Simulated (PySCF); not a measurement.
Gas-phase reaction: Cd + 2 F ⇌ CdF₂

Computed with PySCF and rigid-rotor harmonic-oscillator thermochemistry at 1 bar. † marks an energy on the PBE0/def2-TZVP geometry and frequencies. MP2 and CCSD(T) freeze the core. Open shells (unrestricted): F (multiplicity 2, electronic degeneracy 6); the rest are closed-shell singlets. Spin-orbit splitting is ignored; it lowers the true energy and changes the entropy of F. Cd: scalar-relativistic def2 core potential, no spin-orbit coupling. MP2 isn't extrapolated to the basis-set limit; its ΔH°(298 K) is -641.8 kJ in def2-SVP and -672.0 kJ in def2-TZVPP. CCSD(T) isn't extrapolated to the basis-set limit; its ΔH°(298 K) is -591.2 kJ in def2-SVP and -625.1 kJ in def2-TZVPP. The harmonic model lacks anharmonicity and excited electronic states, which grow with temperature; levels with a mode under 35 cm⁻¹ are left out.

```json
[
 {"level": "CCSD(T)/def2-SVP†", "ΔE electronic, kJ": "-594", "ΔH°(298 K), kJ": "-591", "ΔS°(298 K), J/K": "-226", "ΔG°(1800 K), kJ": "-179"},
 {"level": "CCSD(T)/def2-TZVPP†", "ΔE electronic, kJ": "-628", "ΔH°(298 K), kJ": "-625", "ΔS°(298 K), J/K": "-226", "ΔG°(1800 K), kJ": "-213"},
 {"level": "M06-2X/def2-TZVP†", "ΔE electronic, kJ": "-646", "ΔH°(298 K), kJ": "-643", "ΔS°(298 K), J/K": "-226", "ΔG°(1800 K), kJ": "-231"},
 {"level": "MP2/def2-SVP†", "ΔE electronic, kJ": "-645", "ΔH°(298 K), kJ": "-642", "ΔS°(298 K), J/K": "-226", "ΔG°(1800 K), kJ": "-229"},
 {"level": "MP2/def2-TZVPP†", "ΔE electronic, kJ": "-675", "ΔH°(298 K), kJ": "-672", "ΔS°(298 K), J/K": "-226", "ΔG°(1800 K), kJ": "-260"},
 {"level": "PBE0/def2-QZVP†", "ΔE electronic, kJ": "-659", "ΔH°(298 K), kJ": "-656", "ΔS°(298 K), J/K": "-226", "ΔG°(1800 K), kJ": "-243"},
 {"level": "PBE0/def2-SVP†", "ΔE electronic, kJ": "-635", "ΔH°(298 K), kJ": "-632", "ΔS°(298 K), J/K": "-226", "ΔG°(1800 K), kJ": "-219"},
 {"level": "LDA/def2-TZVP†", "ΔE electronic, kJ": "-820", "ΔH°(298 K), kJ": "-817", "ΔS°(298 K), J/K": "-226", "ΔG°(1800 K), kJ": "-404"}
]
```
ΔH° is lowest at LDA/def2-TZVP† and highest at CCSD(T)/def2-SVP†. No reference value is set beside these.
